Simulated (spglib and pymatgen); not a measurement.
Space group Pm-3m (No. 221); a = 4.018 Å, b = 4.018 Å, c = 4.018 Å, α = 90.00°, β = 90.00°, γ = 90.00°

| atom | site | symmetry | x | y | z |
|---|---|---|---|---|---|
| Tc | 3c | 4/mm.m | 0.0000 | 0.5000 | 0.5000 |
| N | 3d | 4/mm.m | 0.0000 | 0.0000 | 0.5000 |

Problem. Describe the stacking of atomic layers parallel to (110) and the surface mesh of an ideal cut.

Solution. Surface mesh 4.018 Å × 5.682 Å, angle 90.0°, area 22.83 Å². The stacking repeats (up to a lateral shift) every 2.841 Å. Layers (atoms within 0.1 Å grouped), per mesh:

```csv
layer,height (Å),atoms,gap to next (Å)
1,0.00,N2 Tc2,1.42
2,1.42,N Tc,1.42
```

Coordinates from mp-1019319 of the Materials Project (computed, not measured). (spglib and pymatgen; tolerance 0.01 Å.)
